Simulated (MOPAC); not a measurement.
MOPAC input (PM3):

```
PM3 FORCE THERMO(298,298) PRECISE LET GEO-OK AUX(PRECISION=9) THREADS=1
Be3

Be   -1.09186237 1   -0.64404485 1    0.00469165 1
Be    1.10356715 1   -0.62312000 1    0.02898489 1
Be   -0.01170479 1    1.26716585 1   -0.03367654 1
```

Output:

```
 *******************************************************************************
 **                                                                           **
 **                              MOPAC v23.2.5                                **
 **                                                                           **
 *******************************************************************************
 ** MOPAC's Digital Object Identifier: https://doi.org/10.5281/zenodo.6511958 **
 **                                                                           **
 ** Please cite the open-source release paper for use of this MOPAC version:  **
 ** J. E. Moussa and J. J. P. Stewart (2026)                                  **
 ** MOPAC: An open-source semiempirical molecular orbital program             **
 ** J. Open Source Softw., 11(119), 8025, https://doi.org/10.21105/joss.08025 **
 *******************************************************************************

                              PM3 CALCULATION RESULTS

 *******************************************************************************
 *  PM3        - The PM3 Hamiltonian to be used
 *  GEO-OK     - OVERRIDE INTERATOMIC DISTANCE AND OTHER SAFETY CHECKS
 *  LET        - OVERRIDE SOME SAFETY CHECKS
 *  PRECISE    - TIGHTER CRITERIA TO BE USED
 *  FORCE      - FORCE CALCULATION SPECIFIED
 *  AUX        - OUTPUT AUXILIARY INFORMATION
 *  THERMO     - THERMODYNAMIC QUANTITIES TO BE CALCULATED
 *******************************************************************************
PM3 FORCE THERMO(298,298) PRECISE LET GEO-OK AUX(PRECISION=9) THREADS=1
 Be3

   ATOM   CHEMICAL          X               Y               Z
  NUMBER   SYMBOL      (ANGSTROMS)     (ANGSTROMS)     (ANGSTROMS)

     1      Be         -1.09186237  *  -0.64404485  *   0.00469165  *
     2      Be          1.10356715  *  -0.62312000  *   0.02898489  *
     3      Be         -0.01170479  *   1.26716585  *  -0.03367654  *

          CARTESIAN COORDINATES

    NO.       ATOM           X           Y           Z

     1        Be         -1.0919     -0.6440      0.0047
     2        Be          1.1036     -0.6231      0.0290
     3        Be         -0.0117      1.2672     -0.0337

 Be: (PM3): J. J. P. STEWART, J. COMP. CHEM. 10, 209 (1989).

           Empirical Formula: Be3  =     3 atoms

      MOLECULAR POINT GROUP   :   D3h

      RHF CALCULATION, NO. OF DOUBLY OCCUPIED LEVELS = 3

          HEAT OF FORMATION =     182.017236 KCALS/MOLE

          CARTESIAN COORDINATE DERIVATIVES

   NUMBER  ATOM         X            Y            Z

     1      Be     -0.003891    -0.002248     0.000000
     2      Be      0.003888    -0.002241     0.000000
     3      Be      0.000004     0.004489     0.000000

 DIPOLE           X         Y         Z       TOTAL
 POINT-CHG.    -0.000    -0.000     0.000     0.000
 HYBRID         0.000     0.000     0.000     0.000
 SUM            0.000     0.000     0.000     0.000

          GRADIENT NORM =   0.00778

          MOLECULAR WEIGHT =   27.04

          ROTATIONAL CONSTANTS IN CM(-1)

          A =    0.77600593   B =    0.77600587   C =    0.38800295

           PRINCIPAL MOMENTS OF INERTIA IN UNITS OF 10**(-40)*GRAM-CM**2

          A =       36.0729   B =       36.0729   C =       72.1457

          ORIENTATION OF MOLECULE IN FORCE CALCULATION

    NO.       ATOM         X         Y         Z

     1         Be      -1.0978   -0.6338    0.0000
     2         Be       1.0978   -0.6338    0.0000
     3         Be       0.0000    1.2677   -0.0000

    FIRST DERIVATIVES WILL BE USED IN THE CALCULATION OF SECOND DERIVATIVES

    FOR POINT-GROUP D3h  THERE ARE  12 UNIQUE SYMMETRY FUNCTIONS.


(To convert to Hartree/Bohr^2, multiply by (10^(-21) x N x a0^2)/(4.184 x 627.51) =  0.0642)

           FORCE MATRIX IN MILLIDYNES/ANGSTROM

                 Be  1      Be  2      Be  3
 ------------------------------------------
    Be    1   1.027361
    Be    2   0.638203   1.027361
    Be    3   0.638059   0.638203   1.027361

          HEAT OF FORMATION =     182.017236 KCALS/MOLE

          ZERO POINT ENERGY       2.118 KCAL/MOL

           NORMAL COORDINATE ANALYSIS (Total motion = 1 Angstrom)

   Root No.       1         2         3

                 1 E'      1 E'      1 A1'

                 447.0     447.0     587.5

           1    0.3206   -0.0911   -0.2887
           2   -0.0911   -0.3206   -0.1667
           3    0.0000    0.0000    0.0000
           4   -0.2392   -0.2321    0.2887
           5   -0.2321    0.2392   -0.1667
           6    0.0000   -0.0000    0.0000
           7   -0.0814    0.3232    0.0000
           8    0.3232    0.0814    0.3333
           9   -0.0000   -0.0000   -0.0000

           MASS-WEIGHTED COORDINATE ANALYSIS (NORMAL COORDINATES)

   Root No.       1         2         3

                 1 E'      1 E'      1 A1'

                 447.0     447.0     587.5

           1    0.4572   -0.3526   -0.5000
           2   -0.3526   -0.4572   -0.2887
           3    0.0000    0.0000    0.0000
           4   -0.5340   -0.2196    0.5000
           5   -0.2196    0.5340   -0.2887
           6    0.0000   -0.0000    0.0000
           7    0.0768    0.5722    0.0000
           8    0.5722   -0.0768    0.5774
           9   -0.0000    0.0000   -0.0000

          DESCRIPTION OF VIBRATIONS

 VIBRATION          2    1E'         ATOM PAIR     ENERGY CONTRIBUTION    RADIAL
 FREQUENCY           447.03         Be2 -- Be3         +37.5% ( 78.0%)     85.5%
 TRANSITION DIPOLE   0.1322         Be1 -- Be3         +34.8% ( 75.2%)     62.7%
 TRAVEL (Ang.)       0.2241         Be1 -- Be2         +27.6% ( 66.9%)      1.8%
 REDUCED MASS        3.0041
 EFFECTIVE MASS      9.0122
 FORCE CONSTANT      0.3537

 VIBRATION          3    1A1'        ATOM PAIR     ENERGY CONTRIBUTION    RADIAL
 FREQUENCY           587.45         Be2 -- Be3         +33.3% ( 71.3%)    100.0%
 TRANSITION DIPOLE   0.0000         Be1 -- Be3         +33.3% ( 71.3%)    100.0%
 TRAVEL (Ang.)       0.1955         Be1 -- Be2         +33.3% ( 71.3%)    100.0%
 REDUCED MASS        3.0041
 EFFECTIVE MASS      9.0122
 FORCE CONSTANT      0.6108

      SYMMETRY NUMBER FOR POINT-GROUP D3h =  6

          SYSTEM IS A GROUND STATE

 Be3

          MOLECULE IS NOT LINEAR

          THERE ARE  3 GENUINE VIBRATIONS IN THIS SYSTEM
          THIS THERMODYNAMICS CALCULATION IS LIMITED TO
          MOLECULES WHICH HAVE NO INTERNAL ROTATIONS

                    CALCULATED THERMODYNAMIC PROPERTIES
                                          *
   TEMP. (K)   PARTITION FUNCTION   H.O.F.    ENTHALPY  HEAT CAPACITY ENTROPY
                                   KCAL/MOL   CAL/MOLE    CAL/K/MOL  CAL/K/MOL

 298.00  VIB.     0.1358D+01                   438.5028     3.7918     2.0795
         ROT.     0.1822D+04                   888.2803     2.9808    17.8998
         INT.     0.2474D+04                  1326.7831     6.7726    19.9793
         TRA.     0.1359D+27                  1480.4672     4.9680    35.8169
         TOT.                      182.017    2807.2503    11.7406    55.7962

   *: NOTE: HEATS OF FORMATION ARE RELATIVE TO THE
            ELEMENTS IN THEIR STANDARD STATE AT 298K
              (=  Standard Enthalpy of Formation).

            Hvib:  Zero-point energy is not included.
                   frequencies of less than zero cm-1 are not included.
            Hrot = (3/2)RT
            Htra = (3/2)RT + pV = (5/2)RT

            Heat capacity is Cp, not Cv

          For more information, see: HTTP://OpenMOPAC.net/Manual/thermochemistry.html

           FORCE CONSTANT IN CARTESIAN COORDINATES (Millidynes/A)

    ATOM   CHEMICAL       X               Y               Z
   NUMBER   SYMBOL  FORCE CONSTANT  FORCE CONSTANT  FORCE CONSTANT

      1      Be        0.811805        0.506408        0.000257
      2      Be        0.811805        0.506408        0.000257
      3      Be        0.353710        0.964503        0.000257

 **********************
 *                    *
 * JOB ENDED NORMALLY *
 *                    *
 **********************

 == MOPAC DONE ==
```
